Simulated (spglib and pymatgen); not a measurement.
Cr(AgO2)2 structure problem

This cell was written in a non-standard basis with a shifted origin.

```yaml
crystal:
  lattice:
    - [0.00000, 7.03021, 0.00000]
    - [0.00000, -7.03021, 5.69395]
    - [10.24828, 7.03021, 0.00000]
  atoms:
    - { symbol: Ag, position: [0.39410, 0.19079, 0.12117] }
    - { symbol: Ag, position: [0.80809, 0.71039, 0.97678] }
    - { symbol: Ag, position: [0.18288, 0.69079, 0.33239] }
    - { symbol: Ag, position: [0.80809, 0.21039, 0.47678] }
    - { symbol: Ag, position: [0.22208, 0.22999, 0.83239] }
    - { symbol: Ag, position: [0.43330, 0.72999, 0.62117] }
    - { symbol: Ag, position: [0.30809, 0.71039, 0.97678] }
    - { symbol: Ag, position: [0.30809, 0.21039, 0.47678] }
    - { symbol: Cr, position: [0.91617, 0.75095, 0.65926] }
    - { symbol: Cr, position: [0.70001, 0.66983, 0.29430] }
    - { symbol: Cr, position: [0.83505, 0.16983, 0.15926] }
    - { symbol: Cr, position: [0.78113, 0.25095, 0.79430] }
    - { symbol: O, position: [0.58889, 0.04984, 0.09068] }
    - { symbol: O, position: [0.46475, 0.96191, 0.82164] }
    - { symbol: O, position: [0.81402, 0.81170, 0.82216] }
    - { symbol: O, position: [0.96171, 0.95887, 0.32164] }
    - { symbol: O, position: [0.63779, 0.37094, 0.86288] }
    - { symbol: O, position: [0.70619, 0.54984, 0.36288] }
    - { symbol: O, position: [0.61140, 0.10908, 0.32216] }
    - { symbol: O, position: [0.29949, 0.87094, 0.59068] }
    - { symbol: O, position: [0.90999, 0.87094, 0.59068] }
    - { symbol: O, position: [0.02729, 0.37094, 0.86288] }
    - { symbol: O, position: [0.97839, 0.04984, 0.09068] }
    - { symbol: O, position: [0.80216, 0.60908, 0.13140] }
    - { symbol: O, position: [0.00478, 0.31170, 0.63140] }
    - { symbol: O, position: [0.65447, 0.46191, 0.63192] }
    - { symbol: O, position: [0.15143, 0.45887, 0.13192] }
    - { symbol: O, position: [0.31669, 0.54984, 0.36288] }
```

Task: Determine the space group and list the independent atoms.

Result: Orthorhombic, point group mmm, Pearson symbol oP28; the primitive cell holds 28 atoms. Sites, in one of the equivalent choices of origin:

Space group Pnma (No. 62); a = 10.2483 Å, b = 7.0302 Å, c = 5.6940 Å, α = β = γ = 90.00°

```
atom  site  symmetry       x       y       z
----  ----  --------  ------  ------  ------
Cr      4c       .m.  0.1825  0.7500  0.4594
Ag      4a        -1  0.0000  0.0000  0.0000
Ag      4c       .m.  0.1444  0.2500  0.4804
O       4c       .m.  0.1546  0.2500  0.8987
O       4c       .m.  0.3449  0.2500  0.2485
O       8d         1  0.1139  0.5553  0.3394
```

Coordinates from mp-542882 of the Materials Project (computed, not measured). By spglib and pymatgen, symprec 0.01 Å.
